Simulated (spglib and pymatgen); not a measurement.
## La3(GeRh)2: a form to analyse

La3(GeRh)2: orthorhombic, a = 5.7104 Å, b = 8.2822 Å, c = 13.6494 Å, α = 90.00°, β = 90.00°, γ = 90.00°.

Problem. Give the spacings of the planes (-1 -1 2) and (2 -1 1) and the angle between them.

Solution. d(-1 -1 2) = 3.872 Å, d(2 -1 1) = 2.648 Å, angle between normals 111.7°; both lie in the zone [153].

Problem. Compute d for (-2 3 -1) and (-2 3 2) and their interplanar angle.

Solution. d(-2 3 -1) = 1.964 Å, d(-2 3 2) = 1.906 Å, angle between normals 24.5°; both lie in the zone [320].

Problem. Give the spacings of the planes (231) and (-2 1 1) and the angle between them.

Solution. d(231) = 1.964 Å, d(-2 1 1) = 2.648 Å, angle between normals 112.5°; both lie in the zone [1 -2 4].

The structure is the DFT-relaxed one (GGA, GGA+U or r2SCAN) of Materials Project entry mp-1211651. (spglib and pymatgen; tolerance 0.01 Å.)
